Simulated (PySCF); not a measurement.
Gas-phase reaction: 4 GeH3 + 2 GeHF3 ⇌ Ge3H8 + 3 GeH2F2

Computed with PySCF and rigid-rotor harmonic-oscillator thermochemistry at 1 bar. † marks an energy on the PBE0/def2-TZVP geometry and frequencies; other levels use their own. Open shells (unrestricted): GeH3 (multiplicity 2); the rest are closed-shell singlets. Ge: all electrons, no relativistic terms. GeH3, GeHF3, GeH2F2: computed as isolated molecules; such fragments, hydroxides, amides, oligomers or adducts are transient or little studied in the gas.

PBE0/def2-TZVP gives ΔH°(298 K) = -556 kJ.

**Question.** What do PBE0/def2-QZVP†, ωB97M-V/def2-TZVP†, PBE/def2-TZVP† give?

**Answer.** PBE0/def2-QZVP†: -552 kJ; ωB97M-V/def2-TZVP†: -567 kJ; PBE/def2-TZVP†: -557 kJ. For scale, ΔH°(298 K) is -556 kJ at this level, -567 kJ at ωB97M-V/def2-TZVP†, and runs from -644 to -396 kJ over the 18 levels computed († marks an energy on the PBE0/def2-TZVP geometry).
